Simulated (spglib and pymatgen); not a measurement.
Simulated powder pattern, Co Kα, λ = 1.79026 Å (kinematic, ideal powder, no thermal factors, no anomalous dispersion; the 14 strongest lines at most, above 1 %, up to 2θ = 90°):

```
2θ (°)  I/Imax (%)
------  ----------
29.78           40
30.05           32
31.46          100
31.83           80
36.08           79
39.47           46
42.10           33
45.58           31
50.39           16
56.67           32
59.07           24
60.59           24
61.85           25
78.99           23
```

**Question.** Pick the candidate that matches the pattern.
A) BaNiSn3, I4mm (No. 107), a = b = 4.8380 Å, c = 11.0111 Å, α = β = γ = 90.00°
B) BaSn3Pd, I4mm (No. 107), a = b = 4.9367 Å, c = 11.2702 Å, α = β = γ = 90.00°
C) BaAlGe, P-6m2 (No. 187), a = b = 4.3526 Å, c = 5.2278 Å, α = β = 90.00°, γ = 120.00°
D) Ba3(AlSn)2, Immm (No. 71), a = 4.6215 Å, b = 5.3018 Å, c = 20.7147 Å, α = β = γ = 90.00°

**Answer.** D, Ba3(AlSn)2, Immm (No. 71), a = 4.6215 Å, b = 5.3018 Å, c = 20.7147 Å, α = β = γ = 90.00°

Other candidates: BaAlGe, DFT-relaxed, Materials Project mp-13272; BaSn3Pd, DFT-relaxed, Materials Project mp-11269; BaNiSn3, DFT-relaxed, Materials Project mp-11879.

Structure: Materials Project mp-7377, relaxed with DFT. Analysis: spglib and pymatgen, 0.01 Å.
